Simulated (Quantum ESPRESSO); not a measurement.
Rb2LiTlBr6, space group Fm-3m (No. 225):

```
CELL_PARAMETERS angstrom
      0.00000     5.54100     5.54100
      5.54100     0.00000     5.54100
      5.54100     5.54100     0.00000
ATOMIC_POSITIONS crystal
  Rb 0.75000 0.75000 0.75000
  Rb 0.25000 0.25000 0.25000
  Li 0.50000 0.50000 0.50000
  Tl 0.00000 0.00000 0.00000
  Br 0.74846 0.25154 0.25154
  Br 0.25154 0.74846 0.74846
  Br 0.25154 0.74846 0.25154
  Br 0.74846 0.25154 0.74846
  Br 0.25154 0.25154 0.74846
  Br 0.74846 0.74846 0.25154
```
The cell comes from the Materials Project (a computed structure). It is Rb2LiTlBr6 in Fm-3m; whether this form has been observed was not checked. Stability against distortions was not tested.

```tsv
site	Wyckoff letter	site symmetry
Rb	c	-43m
Li	b	m-3m
Tl	a	m-3m
Br	e	4mm
```

Cores are frozen. Against all-electron runs on small test molecules, this scheme's |Vzz| missed by −5 % on Br.

Problem. Where does symmetry force the field gradient to vanish or to be axial, and what does PBE PAW (JTH datasets; density from pw.x of a modified build of Quantum ESPRESSO, gradients reconstructed from it by a script) give?

Solution. 
```json
[
 {"site": "Rb", "by symmetry": "vanishes (cubic site)", "Vzz (a.u.)": "0", "η_Q": "–"},
 {"site": "Li", "by symmetry": "vanishes (cubic site)", "Vzz (a.u.)": "0", "η_Q": "–"},
 {"site": "Tl", "by symmetry": "vanishes (cubic site)", "Vzz (a.u.)": "0", "η_Q": "–"},
 {"site": "Br", "by symmetry": "axial, η = 0 (an axis of order 3 or more)", "Vzz (a.u.)": "3.279", "η_Q": "0.00"}
]
```
